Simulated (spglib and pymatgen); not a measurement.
**RbPd$_{2}$F$_{5}$: a form to analyse**

```
RbPd2F5
1.0
   -3.14739     3.84786     5.31952
    3.14739    -3.84786     5.31952
    3.14739     3.84786    -5.31952
Rb Pd F
2 4 10
Direct
  0.64671   0.89671   0.75000
  0.35329   0.10329   0.25000
  0.00000   0.50000   0.50000
  0.50000   0.50000   0.00000
  0.00000   0.00000   0.50000
  0.00000   0.50000   0.00000
  0.95045   0.11451   0.30276
  0.04955   0.88549   0.69724
  0.31175   0.64769   0.19724
  0.68825   0.35231   0.80276
  0.04955   0.35231   0.16406
  0.95045   0.64769   0.83594
  0.68825   0.88549   0.33594
  0.31175   0.11451   0.66406
  0.34513   0.59513   0.75000
  0.65487   0.40487   0.25000
```

Problem. Compute the reciprocal basis b1, b2, b3 (a_i·b_j = 2π δ_ij).

Solution. rows in 1/Å:
```
0.0000  0.8165  0.5906
0.9982  0.0000  0.5906
0.9982  0.8165  0.0000
```

Zone volume 0.9626 Å⁻³.

Problem. Reduce the Γ-centred 7×7×7 Monkhorst–Pack mesh by symmetry and time reversal: how many points are left?

Solution. 64 of 343.

Problem. Give a standard band path and its points in this reciprocal basis.

Solution. This is not unique; one that fits is the path of Hinuma et al. (seekpath, lattice type oI1): Γ–X, X–F_2, Σ_0–Γ, Γ–Y_0, U_0–X, Γ–R, R–W, W–S, S–Γ, Γ–T, T–W.

```tsv
point	k1	k2	k3
Γ	0.0000	0.0000	0.0000
X	0.5000	0.5000	-0.5000
F_2	0.3375	0.6625	-0.3375
Σ_0	-0.3375	0.3375	0.3375
Y_0	0.3808	-0.3808	0.3808
U_0	0.6192	0.3808	-0.3808
R	0.0000	0.5000	0.0000
W	0.2500	0.2500	0.2500
S	0.5000	0.0000	0.0000
T	0.0000	0.0000	0.5000
```

Structure: Materials Project mp-8958, relaxed with DFT. By spglib and pymatgen, symprec 0.01 Å.
